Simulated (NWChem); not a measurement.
|  | SMILES | formula | geometry optimised at |
|---|---|---|---|
| A | O=C1CB(F)C1 | C3H4BFO | B3LYP/6-31G* (spherical d) |
| B | C=C1OCB1F | C3H4BFO | B3LYP/6-31G* (spherical d) |
| C | CC#CB(O)F | C3H4BFO | B3LYP/6-31G* (spherical d) |
| D | C=C1C=NC=N1 | C4H4N2 | B3LYP/6-31G* (spherical d) |

**Question.** Rank by dipole moment, lowest first, as NWChem gives it at PW6B95/def2-TZVP. Flexible species stand in one conformer each, which need not be the lowest.

**Answer.** B (0.57 D), C (1.05 D), A (1.98 D), D (2.52 D)
